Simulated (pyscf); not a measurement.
7 silicon, germanium or tin steps of one kind (elimination, closed-shell): barrier in kcal/mol, from the separated reactants or the lowest minimum found. PySCF, gas phase, ωB97X-D3(BJ)/def2-SVP geometries. Functionals in def2-TZVP; the last column is ωB97M-D3(BJ)/def2-TZVP. Rows were drawn at random from the steps of this kind and element class whose saddle was verified and whose references are stable.

| step | PBE | PBE0-D3(BJ) | M06-2X | ωB97M-D3(BJ) |
|---|---|---|---|---|
| H₃Ge–GeH₂–GeH₃ → H₂Ge=GeH–GeH₃ + H₂ | 61.2 | 69.5 | 72.6 | 74.5 |
| H₃Si–PH–SiH₃ → H₂Si=P–SiH₃ + H₂ | 55.6 | 59.6 | 62.1 | 63.5 |
| H₃C–CH₂–O–Ge(OH)(OH)–OH → H₃C–Ge(OH)(OH)–OH + H₂C=O | [?] | 79.6 | 84.2 | 81.4 |
| Cl–GeH₂–GeH₃ → Cl–GeH=GeH₂ + H₂ | [?] | 61.5 | 65.0 | 66.5 |
| H₃Si–GeH₂–SiH₃ -> H₂Si=GeH–SiH₃ + H₂ | 60.7 | 66.9 | 70.4 | 71.1 |
| HO–SiH(OH)–OH → O=Si(OH)–OH + H₂ | 51.8 | 58.2 | 62.3 | 60.0 |
| H₃Si–AsH–SiH₃ -> H₂Si=AsH + SiH₄ | 51.9 | 55.5 | 56.9 | 57.8 |

Question: Complete the blanks.

Answer: 
- H₃C–CH₂–O–Ge(OH)(OH)–OH → H₃C–Ge(OH)(OH)–OH + H₂C=O, PBE: 72.4
- Cl–GeH₂–GeH₃ → Cl–GeH=GeH₂ + H₂, PBE: 53.0

Differences from the last column (kcal/mol): PBE: mean -9.8, median -9.0, mean size 9.8, lower in 7 of 7; PBE0-D3(BJ): mean -3.5, median -3.9, mean size 3.5, lower in 7 of 7; M06-2X: mean -0.2, median -1.0, mean size 1.7, lower in 5 of 7. PBE is closest for row 7 (5.9 kcal/mol apart) and farthest for row 4 (13.5 kcal/mol). PBE, r²SCAN and M06-2X carry no added dispersion term. The last column is a level with limits of its own. Each barrier is that of the saddle found. Elements up to Kr have no core potential and no relativistic terms here.
